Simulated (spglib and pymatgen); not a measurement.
CeSb$_{2}$Pd: one structure

```
CELL_PARAMETERS angstrom
      4.46586     0.00000     0.00000
      0.00000     4.46586     0.00000
      0.00000     0.00000     9.87395
ATOMIC_POSITIONS crystal
  Ce 0.00000 0.50000 0.74649
  Ce 0.50000 0.00000 0.25351
  Sb 0.50000 0.50000 0.00000
  Sb 0.00000 0.00000 0.00000
  Sb 0.00000 0.50000 0.34420
  Sb 0.50000 0.00000 0.65580
  Pd 0.50000 0.50000 0.50000
  Pd 0.00000 0.00000 0.50000
```

Task: Give the reciprocal lattice vectors (with 2π) and the volume of the Brillouin zone.

Result: rows in 1/Å:
```
1.4069  0.0000  0.0000
0.0000  1.4069  0.0000
0.0000  0.0000  0.6363
```

Zone volume 1.260 Å⁻³.

Task: Reduce the Γ-centred 5×5×3 Monkhorst–Pack mesh by symmetry and time reversal: how many points are left?

Result: 12 of 75.

The structure is the DFT-relaxed one (GGA, GGA+U or r2SCAN) of Materials Project entry mp-1079881. Worked out with spglib and pymatgen to 0.01 Å.
